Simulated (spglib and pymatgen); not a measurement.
Space group R-3m, hexagonal axes (No. 166); a = b = 4.138 Å, c = 22.995 Å, α = β = 90.00°, γ = 120.00°

```tsv
atom	site	symmetry	x	y	z
Ce	6c	3m	0.0000	0.0000	0.2434
Se	3a	-3m	0.0000	0.0000	0.0000
F	6c	3m	0.0000	0.0000	0.1389
F	6c	3m	0.0000	0.0000	0.4314
```

All Ce atoms are moved by 0.15 Å along [001], the rest is kept.

Question: What space group results, and how do the sites split?

Answer: Trigonal, point group 3m (order 6, from 12), Pearson symbol hR7. (No energy is implied.) Sites in one of the equivalent settings:

Space group R3m, hexagonal axes (No. 160); a = b = 4.1378 Å, c = 22.9950 Å, α = β = 90.00°, γ = 120.00°

| atom | site | symmetry | x | y | z |
|---|---|---|---|---|---|
| Ce | 3a | 3m | 0.0000 | 0.0000 | 0.2500 |
| Ce | 3a | 3m | 0.0000 | 0.0000 | 0.7631 |
| Se | 3a | 3m | 0.0000 | 0.0000 | 0.0000 |
| F | 3a | 3m | 0.0000 | 0.0000 | 0.1389 |
| F | 3a | 3m | 0.0000 | 0.0000 | 0.8611 |
| F | 3a | 3m | 0.0000 | 0.0000 | 0.4314 |
| F | 3a | 3m | 0.0000 | 0.0000 | 0.5686 |

Structure: Materials Project mp-27617, relaxed with DFT. By spglib and pymatgen, symprec 0.01 Å.
